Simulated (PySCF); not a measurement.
Gas-phase reaction: GeHCl3 + 2 Ge2H6 + 2 HCl = 5 GeH3Cl

Energies from PySCF, thermal terms from the rigid-rotor harmonic-oscillator model, ideal gas at 1 bar. † marks an energy on the PBE0/def2-TZVP geometry and frequencies. MP2 and CCSD(T) freeze the core. All species are closed-shell singlets. Ge: all electrons, no relativistic terms. MP2 isn't extrapolated to the basis-set limit. CCSD(T) isn't extrapolated to the basis-set limit.

M06-2X/def2-TZVP† gives ΔH°(298 K) = -110 kJ.

**Question.** What do MP2/def2-SVP†, CCSD(T)/def2-TZVPP†, LDA/def2-TZVP† give?

**Answer.** MP2/def2-SVP†: -69 kJ; CCSD(T)/def2-TZVPP†: -64 kJ; LDA/def2-TZVP†: -42 kJ. For scale, ΔH°(298 K) is -110 kJ at this level, -80 kJ at ωB97M-V/def2-TZVP†, and runs from -145 to -42 kJ over the 19 levels computed.
